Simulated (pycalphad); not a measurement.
**Phase fractions of Al-0.43Mg-13.76Cu (at.%)**

All values are pycalphad results on the COST 507 light-alloy database (1999) (1 atm), not direct measurements. The data set is of 1999 and partly superseded. Amounts are mole fractions of atoms. Kinetics are ignored, which matters at the lower temperatures.

```json
[
 {"T (K)": "850", "LIQUID": "1.000", "FCC_A1": "-", "ALCU_THETA": "-", "SPHASE": "-"},
 {"T (K)": "800", "LIQUID": "-", "FCC_A1": "0.614", "ALCU_THETA": "0.386", "SPHASE": "-"},
 {"T (K)": "750", "LIQUID": "-", "FCC_A1": "0.601", "ALCU_THETA": "0.399", "SPHASE": "-"},
 {"T (K)": "700", "LIQUID": "-", "FCC_A1": "0.595", "ALCU_THETA": "0.405", "SPHASE": "-"},
 {"T (K)": "650", "LIQUID": "-", "FCC_A1": "0.591", "ALCU_THETA": "0.409", "SPHASE": "-"},
 {"T (K)": "600", "LIQUID": "-", "FCC_A1": "0.589", "ALCU_THETA": "0.411", "SPHASE": "-"},
 {"T (K)": "550", "LIQUID": "-", "FCC_A1": "0.587", "ALCU_THETA": "0.408", "SPHASE": "0.006"},
 {"T (K)": "500", "LIQUID": "-", "FCC_A1": "0.585", "ALCU_THETA": "0.404", "SPHASE": "0.011"},
 {"T (K)": "450", "LIQUID": "-", "FCC_A1": "0.584", "ALCU_THETA": "0.402", "SPHASE": "0.014"},
 {"T (K)": "400", "LIQUID": "-", "FCC_A1": "0.583", "ALCU_THETA": "0.401", "SPHASE": "0.016"},
 {"T (K)": "350", "LIQUID": "-", "FCC_A1": "0.583", "ALCU_THETA": "0.400", "SPHASE": "0.017"}
]
```

Database names, with the compositions (at.%) that they take in these runs: ALCU_THETA: Al 67 Cu 32; SPHASE: Al 50 Mg 25 Cu 25. FCC_A1 is fcc.
